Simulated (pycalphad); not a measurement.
An equivalent pycalphad script:

```python
from pycalphad import Database, equilibrium, calculate, variables as v
import numpy as np
db = Database('COST507.tdb')
comps = ['CU', 'AL', 'VA']
phases = ['ALCU_DELTA', 'ALCU_EPSILON', 'ALCU_ETA', 'ALCU_PRIME', 'ALCU_THETA', 'ALCU_ZETA', 'BCC_A2', 'FCC_A1', 'GAMMA_D83', 'GAMMA_H', 'LIQUID']
eq = equilibrium(db, comps, phases, {v.X('AL'): 0.0154, v.T: np.arange(1500, 499, -40), v.P: 101325, v.N: 1}, output=['HM', 'SM'])
```

All values are pycalphad results on the COST 507 light-alloy database (1999) (1 atm), not direct measurements. The data set is of 1999 and partly superseded. Amounts are mole fractions of atoms. Diffusion is slow at the low end, where real alloys seldom reach equilibrium.

Results at three of the temperatures:

```
T = 1100.00 K, P = 101325 Pa, N = 1 mol of atoms
G = -54930 J/mol, H = 20386 J/mol, S = 68.47 J/(mol K)  (SER reference)
chemical potentials (J/mol): Cu -53157, Al -168327
phase             fraction      x(Cu)      x(Al)
FCC_A1              1.0000     0.9846     0.0154
```

```
T = 1020.00 K, P = 101325 Pa, N = 1 mol of atoms
G = -49539 J/mol, H = 18079 J/mol, S = 66.29 J/(mol K)  (SER reference)
chemical potentials (J/mol): Cu -47800, Al -160720
phase             fraction      x(Cu)      x(Al)
FCC_A1              1.0000     0.9846     0.0154
```

```
T = 500.00 K, P = 101325 Pa, N = 1 mol of atoms
G = -19621 J/mol, H = 3767 J/mol, S = 46.78 J/(mol K)  (SER reference)
chemical potentials (J/mol): Cu -18097, Al -117042
phase             fraction      x(Cu)      x(Al)
FCC_A1              1.0000     0.9846     0.0154
```

Changes of the phase set, refined by bisection:

```csv
T (°C),phases above,phases below
1085.5,LIQUID,FCC_A1
```

FCC_A1 is fcc.
